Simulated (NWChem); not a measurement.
System meant: C2H5ClSe; SMILES [Se](CC)Cl

NWChem input:

```
start job
memory heap 200 mb stack 900 mb global 1100 mb
geometry units angstroms noautosym nocenter noautoz
  Se    -0.814821     0.141286    -0.043143
  Cl     0.911849     1.490810     0.044248
  C      0.092775    -1.470657     0.566032
  C      1.169447    -1.980962    -0.366595
  H     -0.743360    -2.184825     0.669449
  H      0.474379    -1.266162     1.577228
  H      1.955030    -1.222896    -0.501857
  H      0.760021    -2.228804    -1.356833
  H      1.639720    -2.885451     0.051844
end
basis spherical
  Se library def2-svp
  Cl library def2-svp
  C library def2-svp
  H library def2-svp
end
dft
  xc m06-2x
  iterations 150
end
property
  shielding
end
task dft property
```

End of the output:

```
 Vector   37  Occ=0.000000D+00  E= 1.023184D-01
              MO Center=  5.4D-01, -2.0D+00,  3.0D-01, r^2= 5.8D+00
   Bfn.  Coefficient  Atom+Function         Bfn.  Coefficient  Atom+Function
  ----- ------------  ---------------      ----- ------------  ---------------
    67      1.820941  4 C  s                100     -1.125332  9 H  s
    80     -1.036713  5 H  s                 53      0.857140  3 C  s
    85     -0.794807  6 H  s                 95     -0.687273  8 H  s
    59      0.585015  3 C  pz                90     -0.583541  7 H  s
    58     -0.436496  3 C  py                16     -0.321543  1 Se py

 center of mass
 --------------
 x =  -0.17391210 y =   0.15863117 z =   0.01294464

 moments of inertia (a.u.)
 ------------------
         654.931005450617          -8.088031917302           6.888677462554
          -8.088031917302         412.245211276861          -1.776862427590
           6.888677462554          -1.776862427590         990.492720396892

     Multipole analysis of the density
     ---------------------------------

     L   x y z        total         alpha         beta         nuclear
     -   - - -        -----         -----         ----         -------
     0   0 0 0     -0.000000    -34.000000    -34.000000     68.000000

     1   1 0 0     -0.114566      0.456117      0.456117     -1.026800
     1   0 1 0     -0.927794     -0.132856     -0.132856     -0.662081
     1   0 0 1      0.157807     -0.792078     -0.792078      1.741963

     2   2 0 0    -32.440262   -110.553461   -110.553461    188.666661
     2   1 1 0     -0.064569      5.887652      5.887652    -11.839873
     2   1 0 1      0.345149      3.838016      3.838016     -7.330883
     2   0 2 0    -31.580930   -187.467945   -187.467945    343.354960
     2   0 1 1     -0.778724     -0.934629     -0.934629      1.090533
     2   0 0 2    -33.772005    -30.914264    -30.914264     28.056523

          -----------------------------------------
          Chemical Shielding Tensors (GIAO, in ppm)
          -----------------------------------------

 ------------------------------------------------------------------------
  xm06: d2 not coded                    0
 ------------------------------------------------------------------------
 ------------------------------------------------------------------------
  current input line :
    27: task dft property
 ------------------------------------------------------------------------
 ------------------------------------------------------------------------
 This error has not yet been assigned to a category
 ------------------------------------------------------------------------
 For more information see the NWChem manual at https://nwchemgit.github.io

0: xm06: d2 not coded:Received an Error in Communication
```

Task: What is wrong, and how is it mended?

Result: The program stopped with an error. Cause: this functional's second derivatives, which shieldings need, aren't coded here; the fix takes a hybrid GGA instead. This input runs:
```
start job
memory heap 200 mb stack 900 mb global 1100 mb
geometry units angstroms noautosym nocenter noautoz
  Se    -0.814821     0.141286    -0.043143
  Cl     0.911849     1.490810     0.044248
  C      0.092775    -1.470657     0.566032
  C      1.169447    -1.980962    -0.366595
  H     -0.743360    -2.184825     0.669449
  H      0.474379    -1.266162     1.577228
  H      1.955030    -1.222896    -0.501857
  H      0.760021    -2.228804    -1.356833
  H      1.639720    -2.885451     0.051844
end
basis spherical
  * library def2-svp
end
dft
  xc pbe0
  iterations 150
end
property
  shielding
end
task dft property
```
It converges to -2939.94954 Ha (PBE0/def2-SVP, GIAO).
